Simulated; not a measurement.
C2H4, SMILES `[CH]C` (excited singlet) (charge 0, multiplicity 1). This singlet is an excited state, 0.19 eV above the relaxed triplet at the level frozen-core CCSD(T)/cc-pVTZ // B3LYP-D3(BJ)/def2-TZVP.

Cartesian coordinates (Å):
```xyz
6

C      0.9186    -0.5298     0.3334
C     -0.3791     0.0824     0.1212
H      1.6426     0.0481    -0.2737
H     -1.1691    -0.2188     0.8104
H     -0.5489    -0.5165    -0.8140
H     -0.4640     1.1347    -0.1774
```
Charge 0, multiplicity 1.

Frozen-core energies in cc-pVDZ from the program at a geometry from B3LYP-D3(BJ)/def2-TZVP; the HF reference has <S^2> = 0.00 (restricted, and unstable towards unrestricted orbitals) and the T1 diagnostic is 0.011.

```
level    energy (Ha)
-------  -----------
HF         -77.93204
MP2        -78.18796
CCSD       -78.22616
CCSD(T)    -78.23442
```

Q: Estimate the energies of CCSDT and CCSDT(Q), and give each level's difference from CCSDT(Q).

A: 
```json
[
 {"level": "MP2", "energy (Ha)": "-78.18796", "difference from CCSDT(Q) (mHa)": "47.90"},
 {"level": "CCSD", "energy (Ha)": "-78.22616", "difference from CCSDT(Q) (mHa)": "9.70"},
 {"level": "CCSD(T)", "energy (Ha)": "-78.23442", "difference from CCSDT(Q) (mHa)": "1.43"},
 {"level": "CCSDT", "energy (Ha)": "-78.23540", "difference from CCSDT(Q) (mHa)": "0.45"},
 {"level": "CCSDT(Q)", "energy (Ha)": "-78.23585", "difference from CCSDT(Q) (mHa)": "0.00"}
]
```
